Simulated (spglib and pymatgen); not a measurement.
A powder of Si3Mo5 is hexagonal.

Simulated powder pattern, Cu Kα, λ = 1.54184 Å (kinematic, ideal powder, no thermal factors, no anomalous dispersion; the 18 strongest lines at most, above 1 %, up to 2θ = 90°):

```csv
2θ (°),I/Imax (%)
24.32,9.4
28.15,29
30.12,30
37.54,52
38.25,41
41.70,100
42.79,38
43.44,77
62.62,23
64.51,9.4
66.94,13
67.74,18
67.89,23
70.02,23
74.96,8.0
85.67,12
87.00,9.1
89.07,9.8
```

Problem. Assign Miller indices and find the cell.

Solution. Centring P, a = b = 7.3200 Å, c = 5.0677 Å, α = β = 90.00°, γ = 120.00°. Lines: 24.32° (1 1 -2 0), 28.15° (2 0 -2 0), 30.12° (1 1 -2 1), 37.54° (2 1 -3 0), 38.25° (1 0 -1 2), 41.70° (2 1 -3 1), 42.79° (3 0 -3 0), 43.44° (1 1 -2 2), 62.62° (2 2 -4 2), 64.51° (3 1 -4 2), 66.94° (3 2 -5 1), 67.74° (4 1 -5 0), 67.89° (2 1 -3 3), 70.02° (4 0 -4 2), 74.96° (0004), 85.67° (5 0 -5 2), 87.00° (2 1 -3 4), 89.07° (3 3 -6 2). The structure behind the pattern has space group P6₃/mcm (No. 193); the lines alone need not fix it.

Structure: Materials Project mp-1188373, relaxed with DFT. (spglib and pymatgen; tolerance 0.01 Å.)
